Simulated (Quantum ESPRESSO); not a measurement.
Cs2KLuCl6, space group Fm-3m (No. 225):

```xyz
10
Lattice="0.0000 5.6188 5.6188 5.6188 0.0000 5.6188 5.6188 5.6188 0.0000" Properties=species:S:1:pos:R:3 pbc="T T T"
K      5.6188     5.6188     5.6188
Cs     8.4282     8.4282     8.4282
Cs     2.8094     2.8094     2.8094
Lu     0.0000     0.0000     0.0000
Cl     2.5859     5.6188     5.6188
Cl     8.6517     5.6188     5.6188
Cl     5.6188     2.5859     5.6188
Cl     5.6188     8.6517     5.6188
Cl     5.6188     5.6188     2.5859
Cl     5.6188     5.6188     8.6517
```
Geometry: a computed entry of the Materials Project; it was not checked against measured cells. It is Cs2KLuCl6 in Fm-3m; whether this form has been observed was not checked. Stability against distortions was not tested. Forces on the atoms reach 0.23 eV/Å at this level. The run has no spin polarisation.

```tsv
site	Wyckoff letter	site symmetry
K	b	m-3m
Cs	c	-43m
Lu	a	m-3m
Cl	e	4mm
```

Cores are frozen. Against all-electron runs on small test molecules, this scheme's |Vzz| missed by −3 to −9 % on Cl.

Task: Where does symmetry force the field gradient to vanish or to be axial, and what does the PAW reconstruction of the field gradient on a scalar-relativistic PBE ground state (a modified build of Quantum ESPRESSO, JTH datasets) give?

Result: 
```json
[
 {"site": "K", "by symmetry": "vanishes (cubic site)", "Vzz (a.u.)": "0", "η_Q": "–"},
 {"site": "Cs", "by symmetry": "vanishes (cubic site)", "Vzz (a.u.)": "0", "η_Q": "–"},
 {"site": "Lu", "by symmetry": "vanishes (cubic site)", "Vzz (a.u.)": "0", "η_Q": "–"},
 {"site": "Cl", "by symmetry": "axial, η = 0 (an axis of order 3 or more)", "Vzz (a.u.)": "0.415", "η_Q": "0.00"}
]
```
